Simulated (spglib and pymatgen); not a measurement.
```cif
data_Al2Gd2Ni8
_chemical_formula_sum 'Gd2 Al2 Ni8'
_space_group_name_H-M_alt 'Cmmm'
_space_group_IT_number 65
_space_group_name_Hall '-C 2 2'
_cell_length_a 4.99722
_cell_length_b 8.39015
_cell_length_c 3.98583
_cell_angle_alpha 90.000
_cell_angle_beta 90.000
_cell_angle_gamma 90.000
loop_
_atom_site_label
_atom_site_type_symbol
_atom_site_symmetry_multiplicity
_atom_site_Wyckoff_symbol
_atom_site_fract_x
_atom_site_fract_y
_atom_site_fract_z
_atom_site_occupancy
Gd1 Gd 2 b 0.00000 0.50000 0.00000 1
Al1 Al 2 d 0.50000 0.50000 0.50000 1
Ni1 Ni 4 i 0.00000 0.16832 0.00000 1
Ni2 Ni 4 f 0.25000 0.25000 0.50000 1
```

Q: Do the factor-group analysis of the Γ-point phonons.

A: Point group mmm, 6 atoms in the primitive cell, 18 modes. Γ = Ag + B1g + B3g + Au + 4B1u + 5B2u + 5B3u. Acoustic: B1u + B2u + B3u. IR active: 3B1u + 4B2u + 4B3u. Raman active: Ag + B1g + B3g. Silent: Au. (Labels as in phonopy's character tables, standard setting.)

Q: State what symmetry allows for the dielectric, piezoelectric and elastic tensors.

A: 
- Point group = mmm
- Centre of inversion = yes
- Chiral (Sohncke) group = no
- Spontaneous polarisation = forbidden
- Dielectric tensor = 3 independent; non-zero ε11, ε22, ε33
- Piezoelectric tensor = all zero
- Elastic tensor = 9 independent; non-zero C11, C12, C13, C22, C23, C33, C44, C55, C66

(Cartesian frame: a along x, b in the xy plane; Voigt indices.)

Coordinates from mp-1224779 of the Materials Project (computed, not measured). Analysis: spglib and pymatgen, 0.01 Å.
